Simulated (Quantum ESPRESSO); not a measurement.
# MnZn: spin spirals in supercells, part 2 of 2

Wanted: E(q) of MnZn at simple fractions of a reciprocal vector.

Quantum ESPRESSO 7.5; PBE; plane waves with GBRV 1.5 PBE potentials, no spin-orbit coupling, flat spiral in a supercell.

So far, absolute magnetization (μB): step 2 (parallel moments, one cell) 3.66.

## Step 4: One turn in 3 cells along the input cell's a (continued)

Valence density in the ac plane at fractional y = 0.000, with atoms of Mn within 0.2 Å of it. It is the smooth field of the valence electrons, not physical close to the nuclei.

Ten even steps from '0' (0 e/Å³) to '9' (16 e/Å³), each cell a mean:
```
94000004982000007960000029
20000000210000001210000001
00000000000000000000000000
00000000000000000000000000
00000000000000000000000000
00000000000000000000000000
41000001430000002420000003
95000005992000018971000029
```
Columns run along a (9.2 Å), rows up along c (3.1 Å). Atoms in or near the plane, at fractional coordinates: Mn at (0.00, 0.00), Mn at (0.33, 0.00), Mn at (0.67, 0.00).

## Step 5: One turn in 4 cells along the input cell's a

Neighbouring cells are turned by 90° in the xy plane; the cell holds 8 atoms.

Input file pw.in:

```
&CONTROL
  calculation = 'scf'
  prefix = 'pwscf'
  outdir = './tmp'
  pseudo_dir = './pseudo'
  disk_io = 'nowf'
/
&SYSTEM
  ibrav = 0
  celldm(1) = 8
  nat = 8
  ntyp = 8
  ecutwfc = 34
  ecutrho = 238
  nbnd = 170
  occupations = 'smearing'
  smearing = 'fd'
  degauss = 0.00734986
  noncolin = .true.
  starting_magnetization(1) = 0.2333
  angle1(1) = 90
  angle2(1) = 0
  starting_magnetization(2) = 0.2333
  angle1(2) = 90
  angle2(2) = 90
  starting_magnetization(3) = 0.2333
  angle1(3) = 90
  angle2(3) = 180
  starting_magnetization(4) = 0.2333
  angle1(4) = 90
  angle2(4) = -90
  starting_magnetization(5) = 0
  starting_magnetization(6) = 0
  starting_magnetization(7) = 0
  starting_magnetization(8) = 0
/
&ELECTRONS
  conv_thr = 8d-08
  electron_maxstep = 150
  mixing_beta = 0.3
/
ATOMIC_SPECIES
Mn1    54.9380 mn_pbe_v1.5.uspp.F.UPF
Mn2    54.9380 mn_pbe_v1.5.uspp.F.UPF
Mn3    54.9380 mn_pbe_v1.5.uspp.F.UPF
Mn4    54.9380 mn_pbe_v1.5.uspp.F.UPF
Zn1    65.3800 zn_pbe_v1.uspp.F.UPF
Zn2    65.3800 zn_pbe_v1.uspp.F.UPF
Zn3    65.3800 zn_pbe_v1.uspp.F.UPF
Zn4    65.3800 zn_pbe_v1.uspp.F.UPF
CELL_PARAMETERS alat
   2.9007296013006    0.0000000000000    0.0000000000000
   0.0000000000000    0.7251824003251    0.0000000000000
   0.0000000000000    0.0000000000000    0.7251824003251
ATOMIC_POSITIONS crystal
Mn1     0.0000000000    0.0000000000    0.0000000000
Mn2     0.2500000000    0.0000000000    0.0000000000
Mn3     0.5000000000    0.0000000000    0.0000000000
Mn4     0.7500000000    0.0000000000    0.0000000000
Zn1     0.1250000000    0.5000000000    0.5000000000
Zn2     0.3750000000    0.5000000000    0.5000000000
Zn3     0.6250000000    0.5000000000    0.5000000000
Zn4     0.8750000000    0.5000000000    0.5000000000
K_POINTS automatic
3 6 6 0 0 0
```

On the command line:

```sh
> OMP_NUM_THREADS=1 mpirun -n 4 pw.x -nk 4 -in pw.in > pw.out
```

Output:

```text
     [... lines left out ...]
Program PWSCF v.7.5 starts
     [... lines left out ...]
     number of atoms/cell      =            8
     [... lines left out ...]
     number of electrons       =       140.00
     number of Kohn-Sham states=          170
     kinetic-energy cutoff     =      34.0000  Ry
     charge density cutoff     =     238.0000  Ry
     scf convergence threshold =      8.0E-08
     [... lines left out ...]
     Noncollinear calculation without spin-orbit
     [... lines left out ...]
      2 Sym. Ops. (no inversion) found
     [... lines left out ...]
     number of k points=    60  Fermi-Dirac smearing, width (Ry)=  0.0073
     [... lines left out ...]
     iteration # 21     ecut=    34.00 Ry     beta= 0.30
     [... lines left out ...]
     atom number    1 relative position :    0.0000   0.0000   0.0000
     [... lines left out ...]
     magnetization :          3.328456    0.000124    0.000000
     [... lines left out ...]
     atom number    2 relative position :    0.7252   0.0000   0.0000
[...]
magnetization :          0.000288    3.328447    0.000000
[...]
atom number    3 relative position :    1.4504   0.0000   0.0000
[...]
magnetization :         -3.328447   -0.000282    0.000000
[...]
atom number    4 relative position :    2.1755   0.0000   0.0000
[...]
magnetization :         -0.000177   -3.328318   -0.000000
     [... lines left out ...]
     atom number    5 relative position :    0.3626   0.3626   0.3626
     [... lines left out ...]
     magnetization :         -0.031351   -0.031355   -0.000000
     [... lines left out ...]
     atom number    6 relative position :    1.0878   0.3626   0.3626
     [... lines left out ...]
     magnetization :          0.031351   -0.031349    0.000000
     [... lines left out ...]
     atom number    7 relative position :    1.8130   0.3626   0.3626
     [... lines left out ...]
     magnetization :          0.031351    0.031354   -0.000000
     [... lines left out ...]
     atom number    8 relative position :    2.5381   0.3626   0.3626
     [... lines left out ...]
     magnetization :         -0.031344    0.031368    0.000000
     [... lines left out ...]
     the Fermi energy is    14.3697 ev
!    total energy              =   -2690.95849376 Ry
     estimated scf accuracy    <       0.00000006 Ry
     smearing contrib. (-TS)   =      -0.01424454 Ry
     [... lines left out ...]
     total magnetization       =     0.00     0.00     0.00 Bohr mag/cell
     absolute magnetization    =    14.48 Bohr mag/cell
     convergence has been achieved in  21 iterations
```

Run time: 24 min. Hardware: 4 MPI ranks of Arm Neoverse N1, shared host; peak memory 1.7 GiB; 1.6 h of CPU time.

This step gave:

```yaml
smearing_term_ts: 0.1938 eV
magnetization: 0, 0, 0 μB
absolute_magnetization: 14.48 μB
final_state: non-collinear
largest_moment: 3.328 μB
```

## Step 6: The spirals together

Spirals:

```csv
q along the reciprocal vector,energy less that at q = 0 (meV a seeded atom),largest site moment (μB),typed angles kept,CPU time (s)
0,0,3.341,yes,308.6
0.25,26.64,3.328,yes,5730
0.3333,43.87,3.34,yes,3391
0.5,58.7,3.393,yes,544.8
```

The energy less that at q = 0, self-consistent by path:

```csv
path (Å⁻¹),"energy less that at q = 0, self-consistent (meV a seeded atom)"
0.000,0
0.512,26.6
0.682,43.9
1.023,58.7
```

## Step 7: Summary of results

| Property | Result |
| --- | --- |
| lowest point | q = 0 along a*, 0 meV a seeded atom |
| highest point | q = 0.5, 58.7 meV a seeded atom |

What this shows: No spiral that was tried lies under the parallel state. The moment changes by 1.9 % between the spirals. The cell of 4 repeats took 19 times the CPU time of the single cell, though its mesh is shorter in proportion. Here a and a* are vectors of the cell in the input, which need not be the conventional cell, and only this direction was probed. The mesh is coarse, so differences of some ten meV can be noise in a metal. This program evaluates a GGA otherwise when all starting moments share an axis than when they do not, so collinear and canted runs are not quite comparable. Energies are free energies at an electronic temperature of 1160 K, which lowers moments and differences where the moments are itinerant. The cutoff lies under the 40 Ry that these files are usually run at.

[Logs and program files are shortened in this print: banners, set-up blocks, solver, clock and traceback lines can be left out without a mark of their own.]

[Logs are printed without paths, hosts, clocks, repeated set-up lines and the standing remarks that a program may print on its own settings, such as how far it seeks lower states.]

[Hosts, paths, dates, database ids (printed as entryN), source tags and the programs' standing remarks are cut or masked in the printed files.]

[Where a cell is said to come from a database of computed structures, the database is the Materials Project.]
